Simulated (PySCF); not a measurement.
CH₂BNO₂ (SMILES O=C=NBO), singlet, at a GFN2-xTB geometry. Base run: PBE0/def2-SVP, polarisability in PySCF.

Input for PySCF:
```python
from pyscf import gto, scf, dft
from pyscf.prop import polarizability

mol = gto.Mole()
mol.atom = '''
    B    -1.22739411   -0.39522146   -0.34503833
    H    -1.74930760   -1.31182457    0.16122453
    N     0.08411669    0.00058170    0.04676661
    C     1.10950989   -0.02582967    0.64608261
    O     2.13804285    0.03633394    1.16989651
    O    -1.87928939    0.26680196   -1.28891043
    H    -1.42962574    1.01375077   -1.68778344
'''
mol.basis = 'def2-svp'
mol.verbose = 3
mol.build()

mf = dft.RKS(mol)
mf.xc = 'pbe0'
mf.kernel()
alpha = mf.Polarizability().polarizability()[2, 2]
print('alpha_zz =', alpha)
```

Variants of this job, named by their change:

| change | alpha_zz (bohr³) | basis functions | core-seconds (rough) |
|---|---|---|---|
| base | 28.06 | 80 | 10 |
| basis = 6-31G | 26.54 | 49 | 10 |
| functional = camb3lyp | 27.82 | 80 | 20 |
| basis = cc-pVDZ | 28.58 | 80 | 20 |
| basis = aug-cc-pVDZ | 36.60 | 133 | 40 |
| finite field (a.u.) = 2e-4; conv_tol = 1e-6 | 30.21 | 80 | 10 |
| basis = def2-SVPD | 36.32 | 122 | 40 |
| basis = STO-3G | 16.24 | 27 | 6 |
| finite field (a.u.) = 0.05; conv_tol = 1e-11 | 28.41 | 80 | 20 |
| finite field (a.u.) = 2e-4; conv_tol = 1e-11 | 28.06 | 80 | 10 |
| basis = 6-31G* | 27.56 | 74 | 20 |
| finite field (a.u.) = 0.02; conv_tol = 1e-11 | 28.11 | 80 | 20 |

Finite-field rows take the second difference of the energy in a field along z; a small field with loose convergence shows SCF noise divided by the square of the field, and a large one adds hyperpolarisability.
